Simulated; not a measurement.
**How far to go with the plane-wave cutoff: RuSi (R3, 8 atoms in the cell)**

```
RuSi
1.0
    4.68590     0.00000     0.00000
    0.00000     4.68590     0.00000
    0.00000     0.00000     4.68590
Si Ru
4 4
Cartesian
  0.75912   1.58383   3.10207
  3.10207   0.75912   1.58383
  3.95565   3.95565   3.95565
  1.58383   3.10207   0.75912
  4.08610   2.94275   1.74315
  1.74315   4.08610   2.94275
  0.59980   0.59980   0.59980
  2.94275   1.74315   4.08610
```

Level of theory: PBEsol, PAW files made with PBE (plane waves).

Base settings: basis.ecutwfc = 420 eV; kpoints.mp_grid.grid = 4 4 4; hamiltonian.xc = pbesol; hamiltonian.pseudopotentials = {kind: paw} (the program's default PAW files); scf.occupations.method = fermi_dirac; scf.occupations.width = 0.01 eV.

The second cell is the first with its lattice scaled by 0.98.

The mesh stays at the base's, so the ladder's end is converged at best in this setting alone.

The first pressure column holds the program's estimate of the finite-basis (Pulay) stress, which hides part of the cutoff error; the other is without it.

Only quantities that move along the ladder and can be compared are tabulated.

The count of work is k-points × plane waves × bands × iterations; it is no time. 

The starting cell has typed, rounded lattice constants, without a prior relaxation at this level. Its lattice was rescaled by up to half a per cent. One atom was moved a little off its site on purpose. Spin polarisation is off.

```tsv
basis.ecutwfc	free energy less the last step's (meV/atom)	energy of the compressed cell less the first (meV/atom)	pressure (GPa)	pressure without the Pulay estimate (GPa)	largest difference of a force vector from the last step's (eV/Å)	count of work / last
145 eV	16883.84	-271.05	-34.05	-608.15	1.130	0.073
170 eV	8141.80	-128.43	-4.63	-349.95	0.760	0.081
190 eV	4378.24	-31.04	5.89	-213.83	0.439	0.083
210 eV	2250.38	62.37	5.66	-123.88	0.097	0.099
230 eV	1151.23	75.10	5.22	-70.54	0.082	0.11
250 eV	578.40	59.75	5.13	-38.89	0.025	0.12
295 eV	103.90	52.55	1.96	-7.53	0.012	0.16
335 eV	24.71	50.17	1.73	-0.62	0.008	0.18
380 eV	6.20	50.01	1.74	1.19	0.004	0.23
420 eV	2.36	49.82	1.67	1.51	0.002	0.27
460 eV	1.14	49.69	1.64	1.57	0.001	0.31
505 eV	0.61	49.61	1.63	1.60	0.001	0.35
565 eV	0.34	49.57	1.62	1.61	0.000	0.42
630 eV	0.20	49.56	1.62	1.61	0.000	0.50
735 eV	0.12	49.56	1.62	1.62	0.000	0.63
840 eV	0.05	49.55	1.62	1.61	0.000	0.76
1010 eV	0.00	49.55	1.62	1.61	0.000	1.0
```

Coarsest basis.ecutwfc that holds the pressure without the Pulay estimate within 1 GPa of the last step, with all finer ones: 380 eV, at 0.23 of the last step's count of work; the step before is off by 2.2 GPa.

Coarsest basis.ecutwfc that holds the forces within 0.02 eV/Å of the last step, with all finer ones: 295 eV, at 0.16 of the last step's count of work; the step before is off by 0.025 eV/Å.

Coarsest basis.ecutwfc that holds the energy of the compressed cell less the first within 1 meV/atom of the last step, with all finer ones: 335 eV, at 0.18 of the last step's count of work; the step before is off by 3.0 meV/atom.

The energy difference between the two cells stays within 1 meV/atom of the last step's from 335 eV on, the total only from 505 eV on: much of the error is common to both cells and cancels.

At the lowest cutoff the pressure without the Pulay estimate lies 610 GPa under the last step's, the usual sign of Pulay stress in an incomplete plane-wave basis.

Keys are those of the program.
